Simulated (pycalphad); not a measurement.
Effect of Li content in Mg-Li-Al

All values are pycalphad results on the COST 507 light-alloy database (1999) (1 atm), not direct measurements. The database dates from 1999; later assessments differ in places, in temperatures and in the compounds included. Phase fractions are per mole of atoms. Diffusion is slow at the low end, where real alloys seldom reach equilibrium.

```json
[
 {"alloy": "Mg-0.06Li-2.66Al (at.%)", "liquidus (°C)": "635", "first solid": "hcp", "solidus (°C)": "596", "phases at 152 °C": "hcp 0.98, ALMG_GAMMA 0.02"},
 {"alloy": "Mg-0.12Li-2.66Al (at.%)", "liquidus (°C)": "634", "first solid": "hcp", "solidus (°C)": "596", "phases at 152 °C": "hcp 0.98, ALMG_GAMMA 0.02"},
 {"alloy": "Mg-0.18Li-2.66Al (at.%)", "liquidus (°C)": "634", "first solid": "hcp", "solidus (°C)": "596", "phases at 152 °C": "hcp 0.98, ALMG_GAMMA 0.02"},
 {"alloy": "Mg-0.24Li-2.66Al (at.%)", "liquidus (°C)": "634", "first solid": "hcp", "solidus (°C)": "596", "phases at 152 °C": "hcp 0.98, ALMG_GAMMA 0.02, ALLI under 0.01"},
 {"alloy": "Mg-0.48Li-2.66Al (at.%)", "liquidus (°C)": "634", "first solid": "hcp", "solidus (°C)": "595", "phases at 152 °C": "hcp 0.98, ALMG_GAMMA 0.02, ALLI 0.01"}
]
```

Database names, with the compositions (at.%) that they take in these runs: ALMG_GAMMA: Mg 59 Al 41; ALLI: Al 51 Li 49.
